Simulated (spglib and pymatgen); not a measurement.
# Cs3Ru2Cl9 in P6₃/mmc

Space group P6₃/mmc (No. 194); a = 7.3240 Å, b = 7.3240 Å, c = 17.7342 Å, α = 90.00°, β = 90.00°, γ = 120.00°

```csv
atom,site,symmetry,x,y,z
Cs,2b,-6m2,0.0000,0.0000,0.2500
Cs,4f,3m.,0.3333,0.6667,0.0721
Ru,4f,3m.,0.6667,0.3333,0.1752
Cl,6h,mm2,0.5092,0.0184,0.2500
Cl,12k,.m.,0.3650,0.1825,0.0983
```

The cell is strained by -3 % along [001]; perpendicular directions and fractional coordinates are kept.

### Question
What space group results, and how do the sites split?

### Answer
Hexagonal, point group 6/mmm (order 24, from 24), Pearson symbol hP28. Geometry alone; nothing is said of energy. Sites in one of the equivalent settings:

Space group P6₃/mmc (No. 194); a = 7.3240 Å, b = 7.3240 Å, c = 17.2022 Å, α = 90.00°, β = 90.00°, γ = 120.00°

```
atom  site  symmetry       x       y       z
----  ----  --------  ------  ------  ------
Cs      2b      -6m2  0.0000  0.0000  0.2500
Cs      4f       3m.  0.3333  0.6667  0.0721
Ru      4f       3m.  0.6667  0.3333  0.1752
Cl      6h       mm2  0.5092  0.0184  0.2500
Cl     12k       .m.  0.3650  0.1825  0.0983
```

Structure: Materials Project mp-541646, relaxed with DFT. By spglib and pymatgen, symprec 0.01 Å.
